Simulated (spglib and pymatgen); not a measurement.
Space group Immm (No. 71); a = 2.898 Å, b = 2.925 Å, c = 12.973 Å, α = β = γ = 90.00°

```json
[
 {"atom": "Cr", "site": "4i", "symmetry": "mm2", "x": "0.0000", "y": "0.0000", "z": "0.1858"},
 {"atom": "Cr", "site": "2d", "symmetry": "mmm", "x": "0.0000", "y": "0.5000", "z": "0.0000"},
 {"atom": "B", "site": "4j", "symmetry": "mm2", "x": "0.5000", "y": "0.0000", "z": "0.0664"},
 {"atom": "B", "site": "4i", "symmetry": "mm2", "x": "0.0000", "y": "0.0000", "z": "0.3596"}
]
```

**Question.** List all atoms of the conventional cell.

**Answer.** 14 atoms, in fractional coordinates:

```tsv
atom	x	y	z
Cr	0.0000	0.0000	0.1858
Cr	0.0000	0.0000	0.8142
Cr	0.5000	0.5000	0.3142
Cr	0.5000	0.5000	0.6858
Cr	0.0000	0.5000	0.0000
Cr	0.5000	0.0000	0.5000
B	0.0000	0.5000	0.4336
B	0.0000	0.5000	0.5664
B	0.5000	0.0000	0.0664
B	0.5000	0.0000	0.9336
B	0.0000	0.0000	0.3596
B	0.0000	0.0000	0.6404
B	0.5000	0.5000	0.1404
B	0.5000	0.5000	0.8596
```

Structure: Materials Project mp-889, relaxed with DFT. Analysis: spglib and pymatgen, 0.01 Å.
